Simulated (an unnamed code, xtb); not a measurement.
Final energies of [C4H9Si]+, multiplicity 1 in kcal/mol relative to the start "every atom displaced at random, sigma 0.10 A", each level at its own relaxed geometry (xtb for GFN2-xTB, else the unnamed code in def2-TZVP; the unnamed code runs restricted). A few starts can't show that the lowest structure is among them.

The structure taken as zero, at PBE0/def2-TZVP:

```xyz
14

C      2.3194    -0.5706    -0.3889
C      1.5008     0.4294    -0.0275
Si    -0.2811     0.1859     0.0924
C     -1.3456     1.5922     0.5586
C     -1.0432    -1.4352    -0.2643
H      1.9581    -1.5659    -0.6282
H      3.3940    -0.4282    -0.4581
H      1.9201     1.4060     0.2020
H     -1.6440     2.1158    -0.3606
H     -2.2608     1.2630     1.0554
H     -0.8160     2.3122     1.1860
H     -1.4593    -1.8400     0.6668
H     -0.3545    -2.1666    -0.6858
H     -1.8882    -1.2978    -0.9475
```
Charge +1, spin multiplicity 1.

```json
[
 {"start": "positions of Si3 and C5 exchanged", "ends at PBE0 as": "C=C[C+](C)[SiH3] (C1)", "GFN2-xTB": "22.5", "PBE": "40.1", "PBE0": "41.7"},
 {"start": "every atom displaced at random, sigma 0.10 A", "ends at PBE0 as": "same bonds (C1)", "GFN2-xTB": "0.0", "PBE": "0.0", "PBE0": "0.0"}
]
```
